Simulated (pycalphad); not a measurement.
All values are pycalphad results on the COST 507 light-alloy database (1999) (1 atm), not direct measurements. The database dates from 1999; later assessments differ in places, in temperatures and in the compounds included. Diffusion is slow at the low end, where real alloys seldom reach equilibrium.

How does the equilibrium phase assembly of Cu-14.57Al (at.%) change on cooling from 2050 K to 550 K?


| T (K) | phases above | phases below |
|---|---|---|
| 1329.5 | liquid | fcc + liquid |
| 1321.4 | fcc + liquid | fcc |
Changes were sought between steps of 75 K, so a narrower field can be missed.
